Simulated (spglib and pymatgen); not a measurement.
ZnAg₃: a form to analyse

The cell below is in an arbitrary setting: basis, origin, orientation and order of atoms are not standard.

```
CELL_PARAMETERS angstrom
      2.01339    -2.01339     4.07203
      4.02678     0.00000     0.00000
     -2.01339     6.04017    -4.07203
ATOMIC_POSITIONS crystal
  Ag 0.57318 0.07622 0.11578
  Ag 0.07318 0.57622 0.61578
  Ag 0.82318 0.82622 0.86578
  Zn 0.32318 0.32622 0.36578
```

Question: Find the space group, the conventional cell and the occupied Wyckoff positions.

Answer: Tetragonal, point group 4/mmm, Pearson symbol tI8; the primitive cell holds 4 atoms. Sites, in one of the equivalent choices of origin:

Space group I4/mmm (No. 139); a = 4.0268 Å, b = 4.0268 Å, c = 8.1441 Å, α = 90.00°, β = 90.00°, γ = 90.00°

```csv
atom,site,symmetry,x,y,z
Zn,2a,4/mmm,0.0000,0.0000,0.0000
Ag,4d,-4m2,0.0000,0.5000,0.2500
Ag,2b,4/mmm,0.0000,0.0000,0.5000
```

The structure is the DFT-relaxed one (GGA, GGA+U or r2SCAN) of Materials Project entry mp-1187946. Worked out with spglib and pymatgen to 0.01 Å.
